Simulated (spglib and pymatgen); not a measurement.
Total pair distribution g(r) of the ideal crystal, all pairs weighted alike, broadened by a Gaussian of σ = 0.08 Å:

```
r (Å) | g(r)
      0.7 |  0.00
      0.8 | # 0.15
      0.9 | ########### 1.82
      1.0 | ############################## 4.88
      1.1 | ################# 2.79
      1.2 | ## 0.34
      1.3 |  0.01
      1.4 |  0.04
      1.5 | ### 0.43
      1.6 | ###### 0.99
      1.7 | ### 0.49
      1.8 |  0.05
      1.9 |  0.03
      2.0 | ### 0.41
      2.1 | ######### 1.45
      2.2 | ######### 1.50
      2.3 | ##### 0.77
      2.4 | ## 0.36
      2.5 | #### 0.70
      2.6 | #### 0.62
      2.7 | ## 0.26
      2.8 | ##### 0.81
      2.9 | ######### 1.47
      3.0 | ###### 0.94
      3.1 | #### 0.68
      3.2 | ##### 0.81
      3.3 | ###### 0.91
      3.4 | ############ 1.92
      3.5 | ############### 2.43
      3.6 | ########### 1.79
      3.7 | ###### 1.00
      3.8 | #### 0.70
      3.9 | #### 0.68
      4.0 | ##### 0.85
      4.1 | ###### 0.91
      4.2 | ## 0.39
      4.3 | #### 0.67
      4.4 | ######## 1.31
      4.5 | ######### 1.42
      4.6 | ####### 1.06
      4.7 | #### 0.62
      4.8 | #### 0.68
      4.9 | ###### 0.93
      5.0 | #### 0.68
      5.1 | ### 0.54
      5.2 | #### 0.68
      5.3 | ####### 1.14
      5.4 | ######## 1.36
      5.5 | ###### 0.98
      5.6 | ##### 0.83
      5.7 | ###### 1.01
      5.8 | ####### 1.18
      5.9 | ######## 1.22
      6.0 | ###### 0.99
```

Q: Which structure gives this pair distribution?
(A) Cs2SnH12N6, P-3 (No. 147), a = b = 7.0364 Å, c = 6.0020 Å, α = β = 90.00°, γ = 120.00°
(B) CsLiH4N2, P6₂22 (No. 180), a = b = 6.5028 Å, c = 8.5108 Å, α = β = 90.00°, γ = 120.00°
(C) Sr2LiH2N, Pnma (No. 62), a = 7.2951 Å, b = 3.8442 Å, c = 14.2661 Å, α = β = γ = 90.00°
(D) Li2MgH2N2, Pbcn (No. 60), a = 5.1368 Å, b = 9.7679 Å, c = 5.2360 Å, α = β = γ = 90.00°

A: B, CsLiH4N2, P6₂22 (No. 180), a = b = 6.5028 Å, c = 8.5108 Å, α = β = 90.00°, γ = 120.00°

Other candidates: Li2MgH2N2, DFT-relaxed, Materials Project mp-1193106; Cs2SnH12N6, DFT-relaxed, Materials Project mp-505233; Sr2LiH2N, DFT-relaxed, Materials Project mp-1192182.

Coordinates from mp-642740 of the Materials Project (computed, not measured). By spglib and pymatgen, symprec 0.01 Å.
